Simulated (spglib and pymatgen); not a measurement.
Nd₇V(Se₂O)₄ in Pbam

```cif
data_Nd14O8Se16V2
_chemical_formula_sum 'Nd14 V2 Se16 O8'
_space_group_name_H-M_alt 'Pbam'
_space_group_IT_number 55
_space_group_name_Hall '-P 2 2ab'
_cell_length_a 14.48293
_cell_length_b 15.84763
_cell_length_c 4.04793
_cell_angle_alpha 90.000
_cell_angle_beta 90.000
_cell_angle_gamma 90.000
loop_
_atom_site_label
_atom_site_type_symbol
_atom_site_symmetry_multiplicity
_atom_site_Wyckoff_symbol
_atom_site_fract_x
_atom_site_fract_y
_atom_site_fract_z
_atom_site_occupancy
Nd1 Nd 4 g 0.20930 0.11850 0.00000 1
Nd2 Nd 4 h 0.00680 0.18900 0.50000 1
Nd3 Nd 2 c 0.00000 0.50000 0.00000 1
Nd4 Nd 4 h 0.21970 0.33620 0.50000 1
V1 V 2 a 0.00000 0.00000 0.00000 1
Se1 Se 4 h 0.38180 0.46850 0.50000 1
Se2 Se 4 g 0.34400 0.26440 0.00000 1
Se3 Se 4 h 0.35420 0.02820 0.50000 1
Se4 Se 4 g 0.06980 0.32740 0.00000 1
O1 O 4 g 0.04470 0.11790 0.00000 1
O2 O 4 h 0.17250 0.18810 0.50000 1
```

How many optical modes are there at Γ, of which symmetry, and which show in IR and Raman spectra?

Point group mmm, 40 atoms in the primitive cell, 120 modes. Γ = 18Ag + 18B1g + 9B2g + 9B3g + 11Au + 11B1u + 22B2u + 22B3u. Acoustic: B1u + B2u + B3u. IR active: 10B1u + 21B2u + 21B3u. Raman active: 18Ag + 18B1g + 9B2g + 9B3g. Silent: 11Au. (Labels as in phonopy's character tables, standard setting.)

The structure is the DFT-relaxed one (GGA, GGA+U or r2SCAN) of Materials Project entry mp-704623. Worked out with spglib and pymatgen to 0.01 Å.
